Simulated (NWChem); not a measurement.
System: C3H6Se; SMILES C1C[Se]C1

NWChem input:

```
start job
memory heap 200 mb stack 900 mb global 1100 mb
geometry units angstroms noautosym nocenter noautoz
  C     -0.170187     1.731220     0.000000
  C      0.129658     0.783784     1.168303
  Se    -0.080553    -0.798094     0.000000
  C      0.129658     0.783784    -1.168303
  H      0.409058     2.669592     0.000000
  H     -1.238265     1.995839     0.000000
  H     -0.564137     0.818316     2.019200
  H      1.163972     0.846686     1.536127
  H      1.163972     0.846686    -1.536127
  H     -0.564137     0.818316    -2.019200
end
basis spherical
  * library pcsseg-1
end
dft
  xc slater vwn_5
  iterations 150
end
property
  shielding 7 1 2 3 5 6 7 8
end
task dft property
```

Geometry: optimised at PBE0/def2-SVP.

GIAO values for the isolated, static molecule; σ is the absolute isotropic shielding, δ = σ(reference) − σ with the isolated reference molecule computed at the same levels (13C: tetramethylsilane, 1H: tetramethylsilane). Spin-orbit effects, on the heavy nuclei and on their neighbours, are missing.

Atoms are numbered as in the input.

Problem. Predict the main results of this run. (LDA (Slater exchange, VWN5)/pcSseg-1, GIAO.) Quantities: δ C1 (ppm); δ C2 (ppm); σ Se3 (ppm); δ H5 (ppm); δ H6 (ppm); δ H7 (ppm); δ H8 (ppm).

Solution. 
- δ C1 (ppm): 31.9
- δ C2 (ppm): 28.4
- σ Se3 (ppm): 1325.4
- δ H5 (ppm): 2.21
- δ H6 (ppm): 3.59
- δ H7 (ppm): 2.54
- δ H8 (ppm): 3.73
